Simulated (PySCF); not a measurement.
Gas-phase reaction: Ga₂H₆ ⇌ 2 GaH + 4 H

Method: PySCF energies plus ideal-gas RRHO corrections (1 bar). † marks an energy on the PBE0/def2-TZVP geometry and frequencies; other levels use their own. MP2 and CCSD(T) freeze the core. Open shells (unrestricted): H (multiplicity 2); the rest are closed-shell singlets. B3LYP is the form with VWN-RPA correlation. Ga: all electrons, no relativistic terms. Ga₂H₆, GaH: computed as isolated molecules; such fragments, hydroxides, amides, oligomers or adducts are transient or little studied in the gas. MP2 isn't extrapolated to the basis-set limit. CCSD(T) isn't extrapolated to the basis-set limit.

```csv
level,"ΔH°(298 K), kJ"
B3LYP/def2-TZVP†,1084
CCSD(T)/def2-TZVPP†,…
M06-2X/def2-TZVP†,…
MP2/def2-TZVPP†,…
PBE/def2-TZVP†,1084
PBE0/def2-SVP†,1108
PBE0/def2-TZVP,…
ωB97M-V/def2-TZVP†,1118
```

### Question
Complete the blanks.

### Answer

- CCSD(T)/def2-TZVPP†, ΔH°(298 K), kJ: 1145
- M06-2X/def2-TZVP†, ΔH°(298 K), kJ: 1109
- MP2/def2-TZVPP†, ΔH°(298 K), kJ: 1125
- PBE0/def2-TZVP, ΔH°(298 K), kJ: 1105
